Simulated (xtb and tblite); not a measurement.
Conformational energy of SMILES c1cccc(/C=C\CC)c1 (C10H12). Scanned: dihedral C1–C2–C3–C4 and dihedral C3–C4–C5–C6; all other coordinates were relaxed at GFN2-xTB. Points at φ and −φ are mirror images.

Atom numbering (GFN2-xTB optimised geometry, Å):
```
22

C      3.2605     0.8758    -0.5049
C      1.9889     0.7238     0.3276
C      1.7091    -0.7159     0.6208
C      0.5299    -1.3293     0.5795
C     -0.7704    -0.7226     0.2904
C     -1.1521     0.5087     0.8193
C     -2.3919     1.0475     0.5259
C     -3.2719     0.3684    -0.2991
C     -2.9116    -0.8654    -0.8163
C     -1.6776    -1.4091    -0.5167
H      3.1558     0.3537    -1.4535
H      3.4575     1.9256    -0.7099
H      4.1175     0.4618     0.0227
H      1.1465     1.1700    -0.2039
H      2.1193     1.2659     1.2704
H      2.5891    -1.3041     0.8512
H      0.4981    -2.4005     0.7419
H     -0.4862     1.0303     1.4897
H     -2.6743     2.0019     0.9470
H     -4.2379     0.7928    -0.5301
H     -3.5983    -1.4065    -1.4514
H     -1.4000    -2.3726    -0.9210
```

Computed with GFN2-xTB run with xtb and tblite.

Energy in kcal/mol above the lowest grid point; x is the dihedral C1–C2–C3–C4 (°), y the dihedral C3–C4–C5–C6 (°).

| y \ x | -150 | -120 | -90 | -60 | -30 | 0 | 30 | 60 | 90 | 120 | 150 | 180 |
|---|---|---|---|---|---|---|---|---|---|---|---|---|
| 180 | 1.6 | 2.7 | 1.9 | 2.7 | 5.8 | 9.4 | 5.8 | 2.7 | 1.9 | 2.7 | 1.6 | 1.1 |
| 150 | 0.0 | 0.4 | 1.7 | 1.7 | 2.8 | 4.9 | 6.7 | 4.8 | 1.0 | 0.4 | 1.7 | 1.3 |
| 120 | 0.5 | 0.2 | 0.8 | 1.6 | 2.5 | 3.2 | 4.3 | 4.5 | 1.6 | 0.2 | 1.0 | 1.6 |
| 90 | 1.5 | 1.0 | 1.4 | 2.9 | 3.3 | 3.0 | 3.2 | 2.8 | 1.4 | 1.0 | 1.5 | 1.9 |
| 60 | 1.0 | 0.2 | 1.6 | 4.8 | 4.5 | 3.3 | 2.5 | 1.5 | 0.8 | 0.2 | 0.5 | 1.6 |
| 30 | 1.9 | 0.5 | 1.0 | 5.0 | 7.3 | 5.6 | 3.1 | 1.7 | 1.9 | 0.5 | 0.0 | 1.3 |
| 0 | 1.7 | 2.8 | 1.9 | 2.8 | 6.6 | 9.9 | 6.6 | 2.8 | 1.9 | 2.8 | 1.7 | 1.1 |
| -30 | 0.0 | 0.5 | 1.9 | 1.7 | 3.1 | 5.6 | 7.3 | 5.0 | 1.0 | 0.5 | 1.9 | 1.3 |
| -60 | 0.5 | 0.2 | 0.8 | 1.5 | 2.5 | 3.3 | 4.5 | 4.8 | 1.6 | 0.2 | 1.0 | 1.6 |
| -90 | 1.5 | 1.0 | 1.4 | 2.8 | 3.2 | 3.0 | 3.3 | 2.9 | 1.4 | 1.0 | 1.5 | 1.9 |
| -120 | 1.0 | 0.2 | 1.6 | 4.5 | 4.3 | 3.2 | 2.5 | 1.6 | 0.8 | 0.2 | 0.5 | 1.6 |
| -150 | 1.7 | 0.4 | 1.0 | 4.8 | 6.7 | 4.9 | 2.8 | 1.7 | 1.7 | 0.4 | 0.0 | 1.3 |

The six lowest points that lie below all their neighbours on the grid: x = -150, y = 150 (0.0 kcal/mol); x = 150, y = -150 (0.0 kcal/mol); x = -150, y = -30 (0.0 kcal/mol); x = 150, y = 30 (0.0 kcal/mol); x = -120, y = 60 (0.2 kcal/mol); x = 120, y = -60 (0.2 kcal/mol). The lowest path on the grid from the first to the second passes x = 180, y = 180 at 1.1 kcal/mol.
